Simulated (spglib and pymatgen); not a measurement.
**K₂MnSe₂ in Ibam**

Space group Ibam (No. 72); a = 7.0759 Å, b = 13.2387 Å, c = 6.5226 Å, α = 90.00°, β = 90.00°, γ = 90.00°

```tsv
atom	site	symmetry	x	y	z
K	8j	..m	0.1661	0.3544	0.0000
Mn	4a	222	0.0000	0.0000	0.2500
Se	8j	..m	0.1976	0.1058	0.0000
```

Q: Describe the stacking of atomic layers parallel to (011) and the surface mesh of an ideal cut.

A: Surface mesh 7.076 Å × 8.183 Å, angle 115.6°, area 52.21 Å². The stacking repeats (up to a lateral shift) every 5.851 Å. Layers (atoms within 0.1 Å grouped), per mesh:

| layer | height (Å) | atoms | formal charge | gap to next (Å) |
|---|---|---|---|---|
| 1 | 0.00 | Se | -2 | 0.23 |
| 2 | 0.23 | K | +1 | 0.61 |
| 3 | 0.84 | Mn | +2 | 0.61 |
| 4 | 1.45 | K | +1 | 0.23 |
| 5 | 1.69 | Se | -2 | 1.24 |
| 6 | 2.93 | Se | -2 | 0.23 |
| 7 | 3.16 | K | +1 | 0.61 |
| 8 | 3.77 | Mn | +2 | 0.61 |
| 9 | 4.38 | K | +1 | 0.23 |
| 10 | 4.61 | Se | -2 | 1.24 |

With formal charges K +1, Mn +2, Se -2: the layers are charged, but a repeat unit that starts at layer 1 has no dipole, Tasker type II (non-polar for that cut).

Structure: Materials Project mp-8716, relaxed with DFT. Worked out with spglib and pymatgen to 0.01 Å.
